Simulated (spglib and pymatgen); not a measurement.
A powder of TlIn3 is tetragonal.

Simulated powder pattern, Cu Kα, λ = 1.54184 Å (kinematic, ideal powder, no thermal factors, no anomalous dispersion; the 18 strongest lines at most, above 1 %, up to 2θ = 90°):

```json
[
 {"2θ (°)": "8.35", "I/Imax (%)": "5.7"},
 {"2θ (°)": "16.75", "I/Imax (%)": "3.0"},
 {"2θ (°)": "25.24", "I/Imax (%)": "3.7"},
 {"2θ (°)": "29.02", "I/Imax (%)": "5.2"},
 {"2θ (°)": "32.58", "I/Imax (%)": "100"},
 {"2θ (°)": "33.87", "I/Imax (%)": "21"},
 {"2θ (°)": "39.63", "I/Imax (%)": "30"},
 {"2θ (°)": "47.57", "I/Imax (%)": "2.8"},
 {"2θ (°)": "51.69", "I/Imax (%)": "3.6"},
 {"2θ (°)": "53.10", "I/Imax (%)": "24"},
 {"2θ (°)": "57.29", "I/Imax (%)": "10"},
 {"2θ (°)": "59.79", "I/Imax (%)": "15"},
 {"2θ (°)": "67.48", "I/Imax (%)": "24"},
 {"2θ (°)": "68.25", "I/Imax (%)": "11"},
 {"2θ (°)": "80.78", "I/Imax (%)": "2.1"},
 {"2θ (°)": "84.76", "I/Imax (%)": "5.1"},
 {"2θ (°)": "85.37", "I/Imax (%)": "3.3"},
 {"2θ (°)": "87.50", "I/Imax (%)": "11"}
]
```

**Question.** Assign Miller indices and find the cell.

**Answer.** Centring P, a = b = 3.216 Å, c = 10.586 Å, α = β = γ = 90.00°. Lines: 8.35° (001), 16.75° (002), 25.24° (003), 29.02° (101), 32.58° (102), 33.87° (004), 39.63° (110), 47.57° (113), 51.69° (105), 53.10° (114), 57.29° (200), 59.79° (106), 67.48° (212), 68.25° (204), 80.78° (215), 84.76° (118), 85.37° (220), 87.50° (216). The structure behind the pattern has space group P4/mmm (No. 123); the lines alone need not fix it.

Structure: Materials Project mp-1216611, relaxed with DFT. By spglib and pymatgen, symprec 0.01 Å.
